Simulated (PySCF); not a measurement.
The scaffold SiH2(OH)-X carries different groups X. All species are isolated molecules in the gas phase. One relaxed conformer stands for each flexible species; it need not be the lowest. Strings in code marks are SMILES.

The numbers are results of PBE0-D4/def2-TZVP (PySCF), not measurements. Excitations are Tamm–Dancoff values on a coarser integration grid. The basis has no diffuse functions, so Rydberg states are missing or too high.

A: X = cyclopropyl (`O[SiH2]C1CC1` (H–O–Si–C torsion 56°, O–Si–C–C torsion -156°))
B: X = hydroxymethyl
C: X = methoxy (`CO[SiH2]O` (C–O–Si–O torsion -164°, O–Si–O–H torsion 56°))
D: X = cyano (`N#C[SiH2]O`)
E: X = ethyl
F: X = mercapto

**Question.** A design calls for the lowest T1 excitation (TDA) in this set. Which member fits?

**Answer.** D (5.70 eV); next is F (5.80 eV).
